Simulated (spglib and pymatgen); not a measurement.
## Sm₂MgIrO₆ in P2₁/c

Space group P2₁/c (No. 14); a = 5.428 Å, b = 5.760 Å, c = 9.485 Å, α = γ = 90.00°, β = 124.67°

```tsv
atom	site	symmetry	x	y	z
Sm	4e	1	0.2688	0.4319	0.2491
Mg	2a	-1	0.0000	0.0000	0.0000
Ir	2d	-1	0.5000	0.0000	0.5000
O	4e	1	0.2493	0.6983	0.0544
O	4e	1	0.3659	0.2008	0.0549
O	4e	1	0.1463	0.0341	0.2522
```

Question: List all atoms of the conventional cell.

Answer: 20 atoms, in fractional coordinates:

| atom | x | y | z |
|---|---|---|---|
| Sm | 0.2688 | 0.0681 | 0.7491 |
| Sm | 0.2688 | 0.4319 | 0.2491 |
| Sm | 0.7312 | 0.5681 | 0.7509 |
| Sm | 0.7312 | 0.9319 | 0.2509 |
| Mg | 0.0000 | 0.0000 | 0.0000 |
| Mg | 0.0000 | 0.5000 | 0.5000 |
| Ir | 0.5000 | 0.0000 | 0.5000 |
| Ir | 0.5000 | 0.5000 | 0.0000 |
| O | 0.2493 | 0.6983 | 0.0544 |
| O | 0.2493 | 0.8017 | 0.5544 |
| O | 0.7507 | 0.1983 | 0.4456 |
| O | 0.7507 | 0.3017 | 0.9456 |
| O | 0.3659 | 0.2008 | 0.0549 |
| O | 0.3659 | 0.2992 | 0.5549 |
| O | 0.6341 | 0.7008 | 0.4451 |
| O | 0.6341 | 0.7992 | 0.9451 |
| O | 0.1463 | 0.0341 | 0.2522 |
| O | 0.1463 | 0.4659 | 0.7522 |
| O | 0.8537 | 0.5341 | 0.2478 |
| O | 0.8537 | 0.9659 | 0.7478 |

Coordinates from mp-980108 of the Materials Project (computed, not measured). (spglib and pymatgen; tolerance 0.01 Å.)
